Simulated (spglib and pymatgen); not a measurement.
## LiBeBO₃ structure problem

```yaml
crystal:
  lattice:
    - [4.63760, 0.00000, 0.00000]
    - [2.27096, 4.12261, 0.00000]
    - [1.79588, 1.57670, 5.51099]
  atoms:
    - { symbol: Li, position: [0.74358, 0.13277, 0.66196] }
    - { symbol: Li, position: [0.25642, 0.86723, 0.33804] }
    - { symbol: Be, position: [0.35592, 0.72600, 0.84588] }
    - { symbol: Be, position: [0.64408, 0.27400, 0.15412] }
    - { symbol: B, position: [0.07053, 0.40059, 0.77222] }
    - { symbol: B, position: [0.92947, 0.59941, 0.22778] }
    - { symbol: O, position: [0.32778, 0.09771, 0.76134] }
    - { symbol: O, position: [0.67222, 0.90229, 0.23866] }
    - { symbol: O, position: [0.12656, 0.68715, 0.70880] }
    - { symbol: O, position: [0.87344, 0.31285, 0.29120] }
    - { symbol: O, position: [0.74306, 0.42185, 0.84551] }
    - { symbol: O, position: [0.25694, 0.57815, 0.15449] }
```

Task: Give the reciprocal lattice vectors (with 2π) and the volume of the Brillouin zone.

Result: rows in 1/Å:
```
 1.3548  -0.7463  -0.2280
 0.0000   1.5241  -0.4360
 0.0000   0.0000   1.1401
```

Zone volume 2.354 Å⁻³.

Task: Reduce the Γ-centred 11×11×8 Monkhorst–Pack mesh by symmetry and time reversal: how many points are left?

Result: 485 of 968.

Coordinates from mp-1020026 of the Materials Project (computed, not measured). Analysis: spglib and pymatgen, 0.01 Å.
